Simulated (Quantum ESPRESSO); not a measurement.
```
CELL_PARAMETERS angstrom
     -3.28525     3.28525     3.95430
      3.28525    -3.28525     3.95430
      3.28525     3.28525    -3.95430
ATOMIC_POSITIONS crystal
  Li 0.75000 0.25000 0.50000
  Li 0.25000 0.75000 0.50000
  Ge 0.50000 0.50000 0.00000
  Pb 0.00000 0.00000 0.00000
  S  0.46580 0.85982 0.00000
  S  0.14018 0.14018 0.60598
  S  0.85982 0.46580 0.00000
  S  0.53420 0.53420 0.39402
```
The cell comes from the Materials Project (a computed structure). It is Li2GePbS4 in I-42m; whether this form has been observed was not checked. Stability against distortions was not tested.

A lattice sum over point charges, one formal value an element (Li +1, Ge +4, Pb +2, S -2), with no Sternheimer factor, costs far less than a self-consistent run. Taken along the main axis of each site's self-consistent tensor, it gives:

```csv
site,"V along that axis, point charges (a.u.)"
"Li (atoms 1, 2)",0.043
Pb (atom 4),0.001
"S (atoms 5, 6, 7, 8)",0.078
```

Question: How do the values of the PAW reconstruction of the field gradient on a scalar-relativistic PBE ground state (a modified build of Quantum ESPRESSO, JTH datasets) compare?

Answer: 
```csv
site,"Vzz, PAW (a.u.)",PAW over point charges
Li,0.023,0.5
Pb,0.087,–
S,1.332,17
```
  Cores are frozen. Against all-electron runs on small test molecules, this scheme's |Vzz| missed by +6 % on Li, −3 % on S. Pb had no test against all-electron runs. Spin–orbit coupling is left out, a limit on Pb.
